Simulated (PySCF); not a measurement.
Gas-phase reaction: 2 InH + 4 C3H7 (i-propyl) ⇌ 2 In(CH3)3 + 3 C2H4

Energies from PySCF, thermal terms from the rigid-rotor harmonic-oscillator model, ideal gas at 1 bar. † marks an energy on the PBE0/def2-TZVP geometry and frequencies; other levels use their own. MP2 and CCSD(T) freeze the core. Open shells (unrestricted): C3H7 (i-propyl) (multiplicity 2); the rest are closed-shell singlets. In: scalar-relativistic def2 core potential, no spin-orbit coupling. Methyl groups turn as free rotors in In(CH3)3. InH: computed as isolated molecules; such fragments, hydroxides, amides, oligomers or adducts are transient or little studied in the gas. MP2 isn't extrapolated to the basis-set limit; its ΔH°(298 K) is -400.6 kJ in def2-SVP and -504.2 kJ in def2-TZVPP. CCSD(T) isn't extrapolated to the basis-set limit. The harmonic model lacks anharmonicity and excited electronic states, which grow with temperature; levels with a mode under 35 cm⁻¹ are left out. Internal rotation in C3H7 (i-propyl) is treated as a harmonic vibration of one conformer, which makes the entropy rough. Soft modes under 120 cm⁻¹ make the harmonic entropy rough for In(CH3)3.

| level | ΔE electronic, kJ | ΔH°(298 K), kJ | ΔS°(298 K), J/K | ΔG°(800 K), kJ |
|---|---|---|---|---|
| BLYP/def2-TZVP† | -375 | -367 | -192 | -212 |
| CCSD(T)/def2-SVP† | -357 | -348 | -192 | -194 |
| MP2/def2-SVP† | -409 | -401 | -192 | -246 |
| PBE0/def2-SVP† | -283 | -275 | -192 | -120 |
| PBE0/def2-TZVP | -353 | -345 | -192 | -190 |
| r2SCAN/def2-TZVP† | -350 | -342 | -192 | -187 |
| ωB97M-V/def2-TZVP† | -443 | -434 | -192 | -280 |
| ωB97X-V/def2-TZVP† | -420 | -411 | -192 | -257 |
ΔH° is lowest at ωB97M-V/def2-TZVP† and highest at PBE0/def2-SVP†. No reference value is set beside these.
